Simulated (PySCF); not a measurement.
H2Al (SMILES [AlH2]), doublet, at a GFN2-xTB geometry (such geometries of metal compounds can be far from the true shape) (the spin is typed, not shown lowest), atoms displaced at random by about 0.08 Å a coordinate; HF/6-31G, gradient by finite differences in PySCF.

PySCF was given this input:
```python
from pyscf import gto, scf

mol = gto.M(
    atom='''
Al    0.03970123    0.12536919    0.05818806
H    -0.16846854   -1.49307758   -0.44785096
H    -0.92133328    1.14364736   -0.53402252
''',
    basis='6-31g',
    spin=1,
    verbose=4,
)

mf = scf.UHF(mol)
mf.conv_tol = 1e-11
mf.kernel()
scan, done = mf.as_scanner(), []
scan.scf_summary = {}
def energy(d):
    c = mol.atom_coords()
    c[2, 0] += d
    e = scan(mol.set_geom_(c, unit='Bohr', inplace=False))
    done.append(scan.converged)
    return e
h = 0.2
fd = (energy(h) - energy(-h)) / (2 * h)
print('dE/dx =', fd)
```

Task: Predict the main parts of the log of this PySCF run.

Result: 
```
PySCF version 2.14.0

[INPUT] verbose = 4
[INPUT] num. atoms = 3
[INPUT] num. electrons = 15
[INPUT] charge = 0
[INPUT] spin (= nelec alpha-beta = 2S) = 1
[INPUT] symmetry False subgroup None
[INPUT] Mole.unit = angstrom
[INPUT] Symbol           X                Y                Z      unit          X                Y                Z       unit  Magmom
[INPUT]  1 Al     0.039701230000   0.125369190000   0.058188060000 AA    0.075024451508   0.236913433559   0.109959497120 Bohr   0.0
[INPUT]  2 H     -0.168468540000  -1.493077580000  -0.447850960000 AA   -0.318359401205  -2.821507708928  -0.846315659024 Bohr   0.0
[INPUT]  3 H     -0.921333280000   1.143647360000  -0.534022520000 AA   -1.741067568647   2.161180293482  -1.009156307150 Bohr   0.0

nuclear repulsion = 8.74461936348025
number of shells = 11
number of NR pGTOs = 54
number of NR cGTOs = 17
basis = 6-31g
ecp = {}

******** <class 'pyscf.scf.uhf.UHF'> ********
method = UHF
initial guess = minao
damping factor = 0
level_shift factor = 0
DIIS = <class 'pyscf.scf.diis.CDIIS'>
diis_start_cycle = 1
diis_space = 8
diis_damp = 0
SCF conv_tol = 1e-11
SCF conv_tol_grad = None
SCF max_cycles = 50
direct_scf = True
direct_scf_tol = 1e-13
number electrons alpha = 8  beta = 7
Set gradient conv threshold to 3.16228e-06
init E= -242.699586626638

cycle= 1 E= -242.966223958624  delta_E= -0.267  |g|= 0.095  |ddm|= 0.946
cycle= 2 E= -242.982124783625  delta_E= -0.0159  |g|= 0.0331  |ddm|= 0.252
cycle= 3 E= -242.984857594428  delta_E= -0.00273  |g|= 0.00938  |ddm|= 0.118
cycle= 4 E= -242.985127154316  delta_E= -0.00027  |g|= 0.00406  |ddm|= 0.0378
cycle= 5 E= -242.985183767546  delta_E= -5.66e-05  |g|= 0.002  |ddm|= 0.0176
cycle= 6 E= -242.985200332162  delta_E= -1.66e-05  |g|= 0.000514  |ddm|= 0.0125
cycle= 7 E= -242.985201319906  delta_E= -9.88e-07  |g|= 0.000194  |ddm|= 0.00272
cycle= 8 E= -242.985201479632  delta_E= -1.6e-07  |g|= 8.98e-05  |ddm|= 0.0011
cycle= 9 E= -242.985201518683  delta_E= -3.91e-08  |g|= 2.92e-05  |ddm|= 0.000553
cycle= 10 E= -242.985201522609  delta_E= -3.93e-09  |g|= 4.92e-06  |ddm|= 0.000211
cycle= 11 E= -242.985201522689  delta_E= -8.04e-11  |g|= 1.25e-06  |ddm|= 3.09e-05
cycle= 12 E= -242.985201522694  delta_E= -4.72e-12  |g|= 2.76e-07  |ddm|= 7.85e-06
Extra cycle  E= -242.985201522694  delta_E= 2.84e-14  |g|= 1.32e-07  |ddm|= 1.12e-06
converged SCF energy = -242.985201522694  <S^2> = 0.75152837  2S+1 = 2.0015278
Create scanner for <class 'pyscf.scf.uhf.UHF'>

WARN: Mole.unit (angstrom) is changed to Bohr

New geometry
   1 Al     0.039701230000   0.125369190000   0.058188060000 AA    0.075024451508   0.236913433559   0.109959497120 Bohr
   2 H     -0.168468540000  -1.493077580000  -0.447850960000 AA   -0.318359401205  -2.821507708928  -0.846315659024 Bohr
   3 H     -0.815497837816   1.143647360000  -0.534022520000 AA   -1.541067568647   2.161180293482  -1.009156307150 Bohr

******** <class 'pyscf.scf.hf.UHF_Scanner'> ********
method = UHF_Scanner
initial guess = minao
damping factor = 0
level_shift factor = 0
DIIS = <class 'pyscf.scf.diis.CDIIS'>
diis_start_cycle = 1
diis_space = 8
diis_damp = 0
SCF conv_tol = 1e-11
SCF conv_tol_grad = None
SCF max_cycles = 50
direct_scf = True
direct_scf_tol = 1e-13
number electrons alpha = 8  beta = 7
Set gradient conv threshold to 3.16228e-06
init E= -242.993096847367
cycle= 1 E= -242.980212562176  delta_E= 0.0129  |g|= 0.00602  |ddm|= 0.0329
cycle= 2 E= -242.980272108104  delta_E= -5.95e-05  |g|= 0.00209  |ddm|= 0.0112
cycle= 3 E= -242.980290304482  delta_E= -1.82e-05  |g|= 0.00126  |ddm|= 0.00689
cycle= 4 E= -242.98030349934  delta_E= -1.32e-05  |g|= 0.00061  |ddm|= 0.0084
cycle= 5 E= -242.980307689791  delta_E= -4.19e-06  |g|= 0.000202  |ddm|= 0.006
cycle= 6 E= -242.980308084117  delta_E= -3.94e-07  |g|= 4.05e-05  |ddm|= 0.00215
cycle= 7 E= -242.980308091411  delta_E= -7.29e-09  |g|= 1.67e-05  |ddm|= 0.000238
cycle= 8 E= -242.980308092654  delta_E= -1.24e-09  |g|= 7.16e-06  |ddm|= 8.89e-05
cycle= 9 E= -242.980308092926  delta_E= -2.72e-10  |g|= 2.55e-06  |ddm|= 4.69e-05
cycle= 10 E= -242.980308092958  delta_E= -3.18e-11  |g|= 1.05e-06  |ddm|= 1.62e-05
cycle= 11 E= -242.980308092963  delta_E= -4.97e-12  |g|= 3.57e-07  |ddm|= 6.55e-06
Extra cycle  E= -242.980308092963  delta_E= -5.68e-14  |g|= 2.48e-07  |ddm|= 7.38e-07
converged SCF energy = -242.980308092963  <S^2> = 0.7511952  2S+1 = 2.0011948

WARN: Mole.unit (angstrom) is changed to Bohr

New geometry
   1 Al     0.039701230000   0.125369190000   0.058188060000 AA    0.075024451508   0.236913433559   0.109959497120 Bohr
   2 H     -0.168468540000  -1.493077580000  -0.447850960000 AA   -0.318359401205  -2.821507708928  -0.846315659024 Bohr
   3 H     -1.027168722184   1.143647360000  -0.534022520000 AA   -1.941067568647   2.161180293482  -1.009156307150 Bohr

******** <class 'pyscf.scf.hf.UHF_Scanner'> ********
method = UHF_Scanner
initial guess = minao
damping factor = 0
level_shift factor = 0
DIIS = <class 'pyscf.scf.diis.CDIIS'>
diis_start_cycle = 1
diis_space = 8
diis_damp = 0
SCF conv_tol = 1e-11
SCF conv_tol_grad = None
SCF max_cycles = 50
direct_scf = True
direct_scf_tol = 1e-13
number electrons alpha = 8  beta = 7
Set gradient conv threshold to 3.16228e-06
init E= -242.964164163417
cycle= 1 E= -242.986945189036  delta_E= -0.0228  |g|= 0.0122  |ddm|= 0.0648
cycle= 2 E= -242.987186501608  delta_E= -0.000241  |g|= 0.00411  |ddm|= 0.0235
cycle= 3 E= -242.987256115775  delta_E= -6.96e-05  |g|= 0.00248  |ddm|= 0.0134
cycle= 4 E= -242.987305597954  delta_E= -4.95e-05  |g|= 0.00114  |ddm|= 0.0163
cycle= 5 E= -242.987318745902  delta_E= -1.31e-05  |g|= 0.000367  |ddm|= 0.0104
cycle= 6 E= -242.987319862928  delta_E= -1.12e-06  |g|= 7.53e-05  |ddm|= 0.00341
cycle= 7 E= -242.987319886932  delta_E= -2.4e-08  |g|= 2.91e-05  |ddm|= 0.000437
cycle= 8 E= -242.987319890225  delta_E= -3.29e-09  |g|= 1.27e-05  |ddm|= 0.000139
cycle= 9 E= -242.98731989102  delta_E= -7.95e-10  |g|= 3.36e-06  |ddm|= 8.19e-05
cycle= 10 E= -242.987319891073  delta_E= -5.35e-11  |g|= 9.85e-07  |ddm|= 2.07e-05
cycle= 11 E= -242.987319891078  delta_E= -4.55e-12  |g|= 4.2e-07  |ddm|= 5.33e-06
Extra cycle  E= -242.987319891078  delta_E= -3.41e-13  |g|= 3.09e-07  |ddm|= 9.27e-07
converged SCF energy = -242.987319891078  <S^2> = 0.75200313  2S+1 = 2.0020021
dE/dx = 0.01752949528906811
```
